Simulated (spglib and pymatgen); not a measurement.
```
CsSm(WO4)2
1.0
    5.50420    -5.45211     0.00000
    5.50420     5.45211     0.00000
   -4.85521     0.00000     5.84046
Cs Sm W O
2 2 4 16
Cartesian
  4.29040  -3.29111   1.46011
  1.86279   3.29111   4.38034
  4.29040   3.00498   1.46011
  1.86279  -3.00498   4.38034
  2.03099   0.06488   1.64899
  4.12219  -0.06488   4.19146
  6.54980   0.06488   1.27123
 -0.39661  -0.06488   4.56922
  3.16828  -0.68478   0.37945
  2.98491   0.68478   5.46100
  5.41252  -0.68478   2.54077
  0.74067   0.68478   3.29968
  6.76643   1.69495   2.15332
 -0.61324  -1.69495   3.68714
  1.81436   1.69495   0.76691
  4.33882  -1.69495   5.07354
  3.45410   1.17231   2.73771
  2.69909  -1.17231   3.10274
  5.12669   1.17231   0.18251
  1.02649  -1.17231   5.65794
  0.53659  -0.88422   1.16394
  5.61659   0.88422   4.67651
  8.04420  -0.88422   1.75628
 -1.89101   0.88422   4.08417
```

Problem. Compute the reciprocal basis b1, b2, b3 (a_i·b_j = 2π δ_ij).

Solution. rows in 1/Å:
```
 0.5708  -0.5762   0.4745
 0.5708   0.5762   0.4745
 0.0000   0.0000   1.0758
```

Zone volume 0.7076 Å⁻³.

Problem. How many irreducible k-points remain of a Γ-centred 4×4×4 mesh, with time reversal?

Solution. 24 of 64.

The structure is the DFT-relaxed one (GGA, GGA+U or r2SCAN) of Materials Project entry mp-1213147. Worked out with spglib and pymatgen to 0.01 Å.
